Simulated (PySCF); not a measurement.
C₃H₁₀Cl₂Si₂, SMILES C[SiH](C)C[SiH](Cl)Cl (GFN2-xTB optimised geometry):

```
17

Si    -0.433     1.397     0.000
Cl    -1.076     3.319     0.000
Cl     1.587     1.397     0.000
C     -1.077     0.503    -1.537
Si    -0.397    -1.264    -1.841
C     -1.418    -2.055    -3.238
C     -0.569    -2.281    -0.246
H     -0.879     0.795     1.250
H     -2.165     0.457    -1.480
H     -0.855     1.105    -2.420
H      1.017    -1.180    -2.241
H     -1.057    -3.052    -3.468
H     -1.365    -1.470    -4.151
H     -2.466    -2.142    -2.966
H     -1.587    -2.266     0.131
H     -0.296    -3.319    -0.410
H      0.077    -1.892     0.535
```

Method: CAM-B3LYP/def2-SVP (PySCF 2.14.0).

Problem. What are the frontier orbital energies and the dipole moment?

Solution. HOMO-2 -10.26 eV, HOMO-1 -10.09 eV, HOMO -9.57 eV, LUMO 2.04 eV, LUMO+1 2.32 eV; dipole moment 2.28 D.

On the same geometry PySCF 2.14.0 with PBE/def2-SVP gives HOMO-2 -7.52 eV, HOMO-1 -7.38 eV, HOMO -6.95 eV, LUMO 0.03 eV, LUMO+1 0.28 eV; dipole moment 2.25 D.

Meta-Löwdin charges at CAM-B3LYP/def2-SVP: Si1 0.84, Cl2 -0.28, Cl3 -0.27, C4 -0.66, Si5 0.80, C6 -0.54, C7 -0.55, H8 -0.12, H9 0.12, H10 0.12, H11 -0.12, H12 0.11, H13 0.11, H14 0.11, H15 0.11, H16 0.11, H17 0.11.
